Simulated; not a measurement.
**Step by step: formation energy of MgO (CsCl type, Pm-3m) from the elements**

Subject: the formation energy of MgO (CsCl type, Pm-3m) from the elements. Reaction: Mg (hcp) + 1/2 O2 (gas) → MgO (CsCl type). Negative: the products are lower in energy. The value is per atom of the solid.

MgO (CsCl type, Pm-3m), 2 atoms in the cell; this is a structure built by hand that this text hasn't matched to a measured one. Conventional cell: a = b = c = 2.6597 Å, α = β = γ = 90.00°.

The program with PAW potentials; structures come from PBE relaxations, nuclei static, no net charge. The program runs with its default PAW set. Other levels take these structures. The lattices are those relaxed with PBE, so at other levels the solids can be strained, which adds to the spread. A dispersion term (D3(BJ), or D4 for r2SCAN) was computed beside these levels and is taken off wherever the name lacks it.

Total energies of the cells in eV, at zero smearing width. They compare only within one column; the weights balance every element.

```tsv
cell	atoms	weight	r2SCAN	PBE+D3(BJ)
MgO (CsCl type)	2	+2	-2496.69931	-2493.21937
Mg (hcp)	2	−1	-3852.81142	-3848.17274
O2 (gas)	2	−1	-1131.96020	-1129.94420
```

r2SCAN: 2 × (-2496.69931) − (-3852.81142) − (-1131.96020) = -8.627 eV; dividing by 4 atoms gives -2.16 eV/atom.

PBE+D3(BJ): 2 × (-2493.21937) − (-3848.17274) − (-1129.94420) = -8.322 eV; dividing by 4 atoms gives -2.08 eV/atom.

What follows from the r2SCAN value: A formula unit of MgO has 2 atoms, so it forms with -2.1568 × 2 = -4.314 eV, or -416.2 kJ/mol at 96.485 kJ/mol per eV.
